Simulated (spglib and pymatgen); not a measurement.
# CaPH5O6 in Cc

Space group Cc (No. 9); a = 6.4377 Å, b = 15.1388 Å, c = 5.8998 Å, α = γ = 90.00°, β = 119.39°

| atom | site | symmetry | x | y | z |
|---|---|---|---|---|---|
| Ca | 4a | 1 | 0.4939 | 0.6715 | 0.2506 |
| H | 4a | 1 | 0.3934 | 0.0668 | 0.6464 |
| H | 4a | 1 | 0.2272 | 0.0128 | 0.9969 |
| H | 4a | 1 | 0.2448 | 0.4918 | 0.3882 |
| H | 4a | 1 | 0.2104 | 0.1725 | 0.8653 |
| H | 4a | 1 | 0.2514 | 0.4129 | 0.2128 |
| P | 4a | 1 | 0.0137 | 0.6775 | 0.2660 |
| O | 4a | 1 | 0.2043 | 0.6060 | 0.4018 |
| O | 4a | 1 | 0.1133 | 0.7481 | 0.1526 |
| O | 4a | 1 | 0.2506 | 0.4263 | 0.3784 |
| O | 4a | 1 | 0.2298 | 0.0521 | 0.5117 |
| O | 4a | 1 | 0.4178 | 0.2184 | 0.4335 |
| O | 4a | 1 | 0.2849 | 0.1317 | 0.0230 |

**Question.** Do the factor-group analysis of the Γ-point phonons.

**Answer.** Point group m, 26 atoms in the primitive cell, 78 modes. Γ = 39A' + 39A''. Acoustic: 2A' + A''. IR active: 37A' + 38A''. Raman active: 37A' + 38A''. Silent: none. (Labels as in phonopy's character tables, standard setting.)

**Question.** Which tensor components does the point group allow?

**Answer.** 
| Quantity | Result |
|---|---|
| Point group | m |
| Centre of inversion | no |
| Chiral (Sohncke) group | no |
| Spontaneous polarisation | allowed, components x, z |
| Dielectric tensor | 4 independent; non-zero ε11, ε22, ε33, ε13 |
| Piezoelectric tensor | 10 independent; non-zero d11, d12, d13, d15, d24, d26, d31, d32, d33, d35 |
| Elastic tensor | 13 independent; non-zero C11, C12, C13, C15, C22, C23, C25, C33, C35, C44, C46, C55, C66 |

(Cartesian frame: b along y, a along x; Voigt indices.)

Structure: Materials Project mp-24389, relaxed with DFT. Analysis: spglib and pymatgen, 0.01 Å.
